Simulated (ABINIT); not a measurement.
Worked example: self-consistent single point of CsI (P1, 2 atoms in the cell) in ABINIT.

Computed with LDA (PW92), PAW (JTH v2.0 LDA PAW) (plane waves; ABINIT).

```yaml
crystal:
  lattice:
    - [4.66521, 0.00000, 0.00000]
    - [0.00000, 4.66521, 0.00000]
    - [0.00000, 0.00000, 4.66521]
  atoms:
    - { symbol: Cs, position: [0.99783, 0.99633, 0.99970] }
    - { symbol: I, position: [0.50217, 0.50367, 0.50030] }
```

Reference input (self-consistent single point, DFT, PBE, plane waves, PAW (JTH v2.0 PBE PAW)): pseudos = [Cs.GGA_PBE-JTH.xml, I.GGA_PBE-JTH.xml]; ecut = 21 Ha; pawecutdg = 42 Ha; pawxcdev = 0; ixc = 11; occopt = 3; tsmear = 0.00183747 Ha; ngkpt = 5 5 5; nshiftk = 1; shiftk = 0 0 0; potentials = JTH v2.0 PBE PAW; nband = 13. This run's input differs from it in these lines:

```diff
@@ -1,4 +1,4 @@
-# CsI, JTH v2.0 PBE PAW
+# CsI, JTH v2.0 LDA PAW
 pp_dirpath "./"
-pseudos "Cs.GGA_PBE-JTH.xml, I.GGA_PBE-JTH.xml"
+pseudos "Cs.LDA_PW-JTH.xml, I.LDA_PW-JTH.xml"
 acell 8.8159692139 8.8159692139 8.8159692139
@@ -18,3 +18,3 @@
 pawxcdev 0
-ixc 11
+ixc 7
 occopt 3
```

Its files differ too (potentials: JTH v2.0 PBE PAW → JTH v2.0 LDA PAW).

Log, with long lists cut:

```
--- !BeginCycle
solver: {iscf: 17, nstep: 80, nline: 4, wfoptalg: 10, }
tolerances: {tolvrs: 1.00E-11, }
...

     iter   Etot(hartree)      deltaE(h)  residm     nres2
 ETOT  1  -32.453217988304    -3.245E+01 2.198E-02 3.922E-01
 ETOT  2  -32.476562386719    -2.334E-02 1.481E-03 1.000E-01
 ETOT  3  -32.475453987188     1.108E-03 1.095E-03 3.044E-02
 ETOT  4  -32.475157787948     2.962E-04 1.950E-04 4.753E-03
 ETOT  5  -32.475130971512     2.682E-05 2.662E-04 2.533E-04
   [... 3 lines left out ...]
 ETOT  9  -32.475132244425    -6.723E-11 3.530E-05 2.825E-09
 ETOT 10  -32.475132244420     5.898E-12 5.169E-05 1.165E-10
 ETOT 11  -32.475132244420    -2.345E-13 2.879E-05 2.434E-11
 ETOT 12  -32.475132244420     1.918E-13 4.126E-05 4.708E-12
 At SCF step   12       nres2   =  4.71E-12 < tolvrs=  1.00E-11 =>converged.

 Cartesian components of stress tensor (hartree/bohr^3)
  sigma(1 1)=  6.85659200E-05  sigma(3 2)= -1.68463287E-08
  sigma(2 2)=  6.85674471E-05  sigma(3 1)= -9.96461017E-09
  sigma(3 3)=  6.85391049E-05  sigma(2 1)= -1.30580128E-07

 ----iterations are completed or convergence reached----

 reduced coordinates (array xred) for    2 atoms
       0.997831999995      0.996326999991      0.999701999992
       0.502167999999      0.503673000003      0.500298000003
 cartesian forces (eV/Angstrom) at end:
    1      0.00637515518888     0.01102780199280     0.00087569596290
    2     -0.00637515518888    -0.01102780199280    -0.00087569596290
 frms,max,avg= 7.3716091E-03 1.1027802E-02   4.751E-04  4.703E-04  8.128E-05 e/A
   [... lines left out ...]
 Fermi (or HOMO) energy (hartree) =  -0.05615   Average Vxc (hartree)=  -0.29480
 Fermi (or HOMO) energy (eV) =  -1.52792   Average Vxc (eV)=  -8.02205
   [... lines left out ...]
'-kT*entropy'       :  1.25439546998137E-15
total_energy        : -3.24751325035614E+01
total_energy_eV     : -8.83693296458771E+02
...

-Cartesian components of stress tensor (GPa)         [Pressure= -2.0170E+00 GPa]
- sigma(1 1)=  2.01727867E+00  sigma(3 2)= -4.95636017E-04
- sigma(2 2)=  2.01732360E+00  sigma(3 1)= -2.93168903E-04
- sigma(3 3)=  2.01648974E+00  sigma(2 1)= -3.84179935E-03

 Calculation completed.
```

The run converged in 12 iterations. Against the reference run the pressure goes from -0.07 to -2.02 GPa, the largest force goes from 0.019 to 0.013 eV/Å and the gap on the mesh goes from 3.717 to 3.361 eV.

The starting cell comes from a database of computed structures (which also holds hypothetical and non-ambient phases and stackings), without a prior relaxation at this level. Its atoms were displaced at random from the sites of space group no. 221. Spin-orbit coupling is off.

Cost on one core of a shared machine: roughly 2 min.
